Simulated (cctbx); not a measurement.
# Reading a Patterson map

Space group C2/c (no. 15), a = 17.4160 Å, b = 8.5910 Å, c = 11.9870 Å, α = 90.00°, β = 109.84°, γ = 90.00°, content Ba24 Ga24 P24 N16.

Simulated single-crystal data (cctbx): synchrotron X-rays, λ = 0.7749 Å, to d = 0.77 Å, 70 % of the full sphere, strongest reflection 5000 counts, noise from counting, a 4 % proportional error and a noise floor of 15 counts (s.d.); no absorption, some extinction.

Patterson synthesis, origin scaled to 1000:

```text
Patterson group C 1 2/m 1
      u       v       w   height  length (A)
  0.000   0.000   0.000   1000.0     0.00
  0.000   0.177   0.500    332.8     6.18
  0.212   0.000   0.590    265.9     7.07
  0.000   0.500   0.000    245.0     4.30
  0.192   0.255   0.137    238.9     3.86
  0.208   0.194   0.079    170.6     3.80
  0.099   0.056   0.783    167.4     3.61
  0.000   0.289   0.500    163.7     6.49
  0.092   0.222   0.269    155.5     3.62
  0.209   0.500   0.583    146.5     8.31
  0.195   0.430   0.643    143.5     7.31
  0.191   0.094   0.632    143.2     6.41
  0.020   0.500   0.948    134.8     4.37
  0.087   0.500   0.843    130.1     5.12
```

**Question.** Which atom pairs make the peaks, and where is the heaviest atom?

A peak at u stands for all pairs with xi − xj = u, with weight Σ ZiZj against Σ Z² = 104512 at the origin. Peak heights follow these weights only roughly, since form factors, motion and series ripples differ, all vectors within 0.55 Å of a peak are counted as merged into it though the farther ones add only part of their weight, and F(000) is left out, which lowers the whole map:

| u | v | w | shortest length (Å) | height | 1000 ΣZiZj/ΣZ² | pairs in the cell |
| --- | --- | --- | --- | --- | --- | --- |
| 0.000 | 0.177 | 0.500 | 6.18 | 333 | 415 | 8 × Ba–Ba, 16 × Ga–Ga, 12 × P–P, 4 × N–N |
| 0.212 | 0.000 | 0.590 | 6.78 | 266 | 435 | 8 × Ba–Ba, 8 × Ba–Ga, 4 × Ga–Ga, 8 × P–P, 8 × P–N |
| 0.000 | 0.500 | 0.000 | 4.30 | 245 | 240 | 8 × Ba–Ba |
| 0.192 | 0.255 | 0.137 | 3.87 | 239 | 240 | 8 × Ba–Ba |
| 0.208 | 0.194 | 0.079 | 3.80 | 171 | 199 | 4 × Ba–Ba, 4 × Ba–Ga, 4 × P–P, 4 × P–N |
| 0.099 | 0.056 | 0.783 | 3.61 | 167 | 253 | 8 × Ba–Ga, 4 × Ba–Ba |
| 0.000 | 0.289 | 0.500 | 6.49 | 164 | 240 | 8 × Ba–Ba |
| 0.092 | 0.222 | 0.269 | 3.62 | 156 | 253 | 8 × Ba–Ga, 4 × Ba–Ba |
| 0.209 | 0.500 | 0.583 | 5.79 | 146 | 249 | 8 × Ba–Ba, 4 × P–P |
| 0.195 | 0.430 | 0.643 | 5.61 | 144 | 186 | 4 × Ba–Ba, 4 × Ba–Ga |

The table stops at ten peaks or at a height of 45, below which ripples compete. In the model behind the data Ba, the heaviest element, has 4 independent sites: (0.7917, 0.6269, 0.1675), (0.8089, 0.0858, 0.1133), (0, 0.8349, 1/4) and (0, 0.3428, 1/4), up to an allowed shift of origin; the Ba–Ba vectors are differences of these positions and their symmetry mates. The whole model:

| atom | mult. | x | y | z | Ueq (Å²) |
| --- | --- | --- | --- | --- | --- |
| Ba1 | 8 | 0.7917 | 0.6269 | 0.1675 | 0.0124 |
| Ba2 | 8 | 0.8089 | 0.0858 | 0.1133 | 0.0178 |
| Ba3 | 4 | 0 | 0.8349 | 1/4 | 0.0138 |
| Ba4 | 4 | 0 | 0.3428 | 1/4 | 0.0107 |
| Ga1 | 8 | 0.5788 | 0.9336 | 0.9975 | 0.0191 |
| Ga2 | 8 | 0.9019 | 0.2499 | 0.9512 | 0.0140 |
| Ga3 | 8 | 0.5783 | 0.5643 | 0.0574 | 0.0160 |
| P1 | 8 | 0.8480 | 0.3918 | 0.0339 | 0.0284 |
| P2 | 8 | 0.9727 | 0.0980 | 0.0821 | 0.0342 |
| P3 | 8 | 0.9570 | 0.4229 | 0.8819 | 0.0197 |
| N1 | 8 | 0.6342 | 0.7347 | 0.0009 | 0.0222 |
| N2 | 8 | 0.8364 | 0.0884 | 0.8247 | 0.0317 |

This is a model crystal, built by substitution and not relaxed, with assumed displacement parameters.

The run (cctbx, Patterson map, Ba3Ga3P3N2) took 0.34 s on 1 thread of Arm Neoverse V1, shared host.

[Logs are printed without paths, hosts, clocks, repeated set-up lines and the standing remarks that a program may print on its own settings, such as how far it seeks lower states.]
